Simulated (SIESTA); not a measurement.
SIESTA 5.4.2, DFT, PBE, numerical atomic orbitals DZP, PseudoDojo PBE standard norm-conserving (rewritten from UPF to PSML): Ag (from the phase in space group 194, mp-10597), 2 atoms. Basis and mesh were picked for this test and aren't claimed converged.

```json
{
  "cell": "2.92, 2.92, 4.70 Å; 90, 90, 120°",
  "task": "scf",
  "k mesh": "12×12×4",
  "PAO.BasisSize": "DZP",
  "PAO.EnergyShift": "0.01 Ry",
  "ElectronicTemperature": "1000 K",
  "MaxSCFIterations": "200",
  "SCF.Mixer.Method": "Pulay",
  "SCF.Mixer.Weight": "0.1",
  "SCF.Mixer.History": "6",
  "SCF.DM.Tolerance": "0.0001",
  "Diag.ParallelOverK": "true",
  "SolutionMethod": "diagon (default)",
  "Diag.Algorithm": "Divide-and-Conquer (default)",
  "SCF.Mix": "Hamiltonian (default)",
  "SCF.H.Tolerance": "0.001 eV (default)",
  "SCF.Mixer.Variant": "stable (default)",
  "k-points (reference run)": "320",
  "basis orbitals (reference run)": "38",
  "electrons (reference run)": "38",
  "real-space mesh (reference run)": "50×50×90"
}
```

```xyz
2
Lattice="2.9223 0.0000 0.0000 -1.4611 2.5308 0.0000 0.0000 0.0000 4.7017" Properties=species:S:1:pos:R:3 pbc="T T T"
Ag     0.0000     1.6872     1.1754
Ag     1.4612     0.8436     3.5262
```

The reference run has MeshCutoff = 1000 Ry; it is not itself proven converged. Each setting ran once; only counts and results are compared.

Measured:

```tsv
setting	mesh	energy against the reference	difference in pressure
the reference	50×50×90	—	—
MeshCutoff = 400 Ry	32×32×60	−1.6 meV/atom	0.040 GPa
MeshCutoff = 300 Ry	30×30×50	−2.5 meV/atom	0.13 GPa
MeshCutoff = 200 Ry	24×24×40	−7.8 meV/atom	0.25 GPa
```

Q: How far does the result lie from the reference with MeshCutoff = 600 Ry?

A: mesh: 40×40×72; energy against the reference: −0.44 meV/atom; difference in pressure: 0.027 GPa. Total energies are compared here; the mesh comes in steps, so neighbouring cutoffs can share one.
